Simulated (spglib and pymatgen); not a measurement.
Fe: hexagonal, a = 2.4342 Å, b = 2.4342 Å, c = 3.8419 Å, α = 90.00°, β = 90.00°, γ = 120.00°.

Problem. Compute d for (2 1 -1) and (010) and their interplanar angle.

Solution. d(2 1 -1) = 0.780 Å, d(010) = 2.108 Å, angle between normals 42.3°; both lie in the zone [102].

Problem. Give the spacings of the planes (111) and (2 3 -2) and the angle between them.

Solution. d(111) = 1.160 Å, d(2 3 -2) = 0.469 Å, angle between normals 32.4°; both lie in the zone [-5 4 1].

Problem. Give the spacings of the planes (323) and (-1 3 -2) and the angle between them.

Solution. d(323) = 0.452 Å, d(-1 3 -2) = 0.736 Å, angle between normals 69.4°; both lie in the zone [-13 3 11].

Structure: Materials Project mp-136, relaxed with DFT. By spglib and pymatgen, symprec 0.01 Å.
